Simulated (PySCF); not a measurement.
Gas-phase reaction: 3 SiO + 6 H ⇌ (H2SiO)3

Method: PySCF energies (xtb for GFN2) plus ideal-gas RRHO corrections (1 bar). † marks an energy on the PBE0/def2-TZVP geometry and frequencies; other levels use their own. Open shells (unrestricted): H (multiplicity 2); the rest are closed-shell singlets. GFN2 has no spin-polarisation term. (H2SiO)3: computed as isolated molecules; such fragments, hydroxides, amides, oligomers or adducts are transient or little studied in the gas.

```csv
level,"ΔH°(298 K), kJ"
GFN2-xTB,[?]
HF/def2-TZVP†,-2031
M06-2X/def2-TZVP†,[?]
PBE/def2-SVP,[?]
PBE0/def2-TZVP,-2201
r2SCAN/def2-TZVP†,-2247
LDA/def2-TZVP†,-2377
```

Problem. What belongs in the gaps?

Solution. 
- GFN2-xTB, ΔH°(298 K), kJ: -2503
- M06-2X/def2-TZVP†, ΔH°(298 K), kJ: -2253
- PBE/def2-SVP, ΔH°(298 K), kJ: -2077
